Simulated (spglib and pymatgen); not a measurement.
# K₆InP₃: one structure

```
CELL_PARAMETERS angstrom
      8.92325     0.00000     0.00000
      4.42419     7.76487     0.00000
      2.94680    -0.03910     9.46472
ATOMIC_POSITIONS crystal
  K  0.73400 0.87230 0.38300
  K  0.25510 0.14670 0.60670
  K  0.96910 0.18320 0.37450
  K  0.02300 0.80010 0.60650
  K  0.62640 0.55130 0.60170
  K  0.40030 0.43590 0.40670
  K  0.86640 0.51440 0.86630
  K  0.11670 0.49410 0.14940
  K  0.75790 0.90470 0.01290
  K  0.23070 0.12770 0.99600
  K  0.56670 0.37830 0.05620
  K  0.24500 0.79640 0.88640
  In 0.58540 0.17170 0.74500
  In 0.42040 0.82390 0.24830
  P  0.28910 0.44700 0.76940
  P  0.71640 0.55630 0.23730
  P  0.59590 0.88350 0.74050
  P  0.38950 0.12370 0.25780
  P  0.86520 0.17390 0.75630
  P  0.15610 0.79810 0.23740
```

Problem. Give the reciprocal lattice vectors (with 2π) and the volume of the Brillouin zone.

Solution. rows in 1/Å:
```
 0.7041  -0.4012  -0.2209
 0.0000   0.8092   0.0033
 0.0000   0.0000   0.6639
```

Zone volume 0.3782 Å⁻³.

Problem. How many irreducible k-points remain of a Γ-centred 4×4×4 mesh, with time reversal?

Solution. 36 of 64.

Structure: Materials Project mp-1224505, relaxed with DFT. Worked out with spglib and pymatgen to 0.01 Å.
